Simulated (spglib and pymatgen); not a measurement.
```cif
data_I2La2Si2
_chemical_formula_sum 'La2 Si2 I2'
_space_group_name_H-M_alt 'P-3m1'
_space_group_IT_number 164
_space_group_name_Hall '-P 3 2"'
_cell_length_a 4.24121
_cell_length_b 4.24121
_cell_length_c 12.10889
_cell_angle_alpha 90.000
_cell_angle_beta 90.000
_cell_angle_gamma 120.000
loop_
_atom_site_label
_atom_site_type_symbol
_atom_site_symmetry_multiplicity
_atom_site_Wyckoff_symbol
_atom_site_fract_x
_atom_site_fract_y
_atom_site_fract_z
_atom_site_occupancy
La1 La 2 c 0.00000 0.00000 0.16965 1
Si1 Si 2 d 0.33333 0.66667 0.00554 1
I1 I 2 d 0.66667 0.33333 0.35033 1
```

Task: Decompose the zone-centre vibrations into irreducible representations and say which are IR or Raman active.

Result: Point group -3m, 6 atoms in the primitive cell, 18 modes. Γ = 3A1g + 3Eg + 3A2u + 3Eu. Acoustic: A2u + Eu. IR active: 2A2u + 2Eu. Raman active: 3A1g + 3Eg. Silent: none. (Labels as in phonopy's character tables, standard setting.)

Coordinates from mp-1206265 of the Materials Project (computed, not measured). Analysis: spglib and pymatgen, 0.01 Å.
